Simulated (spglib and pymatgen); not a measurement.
Space group R-3, hexagonal axes (No. 148); a = 9.799 Å, b = 9.799 Å, c = 11.046 Å, α = 90.00°, β = 90.00°, γ = 120.00°

```
atom  site  symmetry       x       y       z
----  ----  --------  ------  ------  ------
Cu      3a       -3.  0.0000  0.0000  0.0000
Mo     18f         1  0.0173  0.1685  0.3948
Se      6c        3.  0.0000  0.0000  0.2116
Se     18f         1  0.0105  0.3809  0.2519
```

Question: List all atoms of the conventional cell.

Answer: 45 atoms, in fractional coordinates:

| atom | x | y | z |
|---|---|---|---|
| Cu | 0.0000 | 0.0000 | 0.0000 |
| Cu | 0.3333 | 0.6667 | 0.6667 |
| Cu | 0.6667 | 0.3333 | 0.3333 |
| Mo | 0.0173 | 0.1685 | 0.3948 |
| Mo | 0.1512 | 0.9827 | 0.3948 |
| Mo | 0.1648 | 0.5155 | 0.0615 |
| Mo | 0.1685 | 0.1512 | 0.6052 |
| Mo | 0.1821 | 0.6840 | 0.2719 |
| Mo | 0.3160 | 0.4982 | 0.2719 |
| Mo | 0.3506 | 0.8352 | 0.0615 |
| Mo | 0.4845 | 0.6494 | 0.0615 |
| Mo | 0.4982 | 0.1821 | 0.7281 |
| Mo | 0.5018 | 0.8179 | 0.2719 |
| Mo | 0.5155 | 0.3506 | 0.9385 |
| Mo | 0.6494 | 0.1648 | 0.9385 |
| Mo | 0.6840 | 0.5018 | 0.7281 |
| Mo | 0.8179 | 0.3160 | 0.7281 |
| Mo | 0.8315 | 0.8488 | 0.3948 |
| Mo | 0.8352 | 0.4845 | 0.9385 |
| Mo | 0.8488 | 0.0173 | 0.6052 |
| Mo | 0.9827 | 0.8315 | 0.6052 |
| Se | 0.0000 | 0.0000 | 0.2116 |
| Se | 0.0000 | 0.0000 | 0.7884 |
| Se | 0.3333 | 0.6667 | 0.4551 |
| Se | 0.3333 | 0.6667 | 0.8783 |
| Se | 0.6667 | 0.3333 | 0.1217 |
| Se | 0.6667 | 0.3333 | 0.5449 |
| Se | 0.0105 | 0.3809 | 0.2519 |
| Se | 0.0371 | 0.3228 | 0.5852 |
| Se | 0.0476 | 0.7037 | 0.0814 |
| Se | 0.2858 | 0.9629 | 0.5852 |
| Se | 0.2963 | 0.3438 | 0.0814 |
| Se | 0.3228 | 0.2858 | 0.4148 |
| Se | 0.3438 | 0.0476 | 0.9186 |
| Se | 0.3704 | 0.9895 | 0.2519 |
| Se | 0.3809 | 0.3704 | 0.7481 |
| Se | 0.6191 | 0.6296 | 0.2519 |
| Se | 0.6296 | 0.0105 | 0.7481 |
| Se | 0.6562 | 0.9524 | 0.0814 |
| Se | 0.6772 | 0.7142 | 0.5852 |
| Se | 0.7037 | 0.6562 | 0.9186 |
| Se | 0.7142 | 0.0371 | 0.4148 |
| Se | 0.9524 | 0.2963 | 0.9186 |
| Se | 0.9629 | 0.6772 | 0.4148 |
| Se | 0.9895 | 0.6191 | 0.7481 |

The structure is the DFT-relaxed one (GGA, GGA+U or r2SCAN) of Materials Project entry mp-1104894. By spglib and pymatgen, symprec 0.01 Å.
